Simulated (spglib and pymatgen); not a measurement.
Space group P2₁/c (No. 14); a = 5.6901 Å, b = 5.0775 Å, c = 15.1547 Å, α = 90.00°, β = 109.32°, γ = 90.00°

| atom | site | symmetry | x | y | z |
|---|---|---|---|---|---|
| Re | 4e | 1 | 0.1432 | 0.1442 | 0.1557 |
| Hg | 4e | 1 | 0.3900 | 0.1725 | 0.4390 |
| O | 4e | 1 | 0.8441 | 0.0112 | 0.1359 |
| O | 4e | 1 | 0.3315 | 0.0739 | 0.2693 |
| O | 4e | 1 | 0.2775 | 0.0182 | 0.0767 |
| O | 4e | 1 | 0.1090 | 0.4814 | 0.1387 |

Treat the ions as point charges Re +7, Hg +1, O -2: what are the Madelung potentials and the lattice sum per formula unit?

Ewald energy -350.97 eV per ReHgO4 (-33864 kJ/mol). Potentials: Re (4e) -66.51 V, Hg (4e) -13.59 V, O (4e at 0.844, 0.011, 0.136) 27.30 V, O (4e at 0.331, 0.074, 0.269) 27.97 V, O (4e at 0.277, 0.018, 0.077) 27.47 V, O (4e at 0.109, 0.481, 0.139) 28.65 V (zero of potential: the cell average). This is the point-charge term alone, without repulsion, polarisation or covalency.

Coordinates from mp-616597 of the Materials Project (computed, not measured). Worked out with spglib and pymatgen to 0.01 Å.
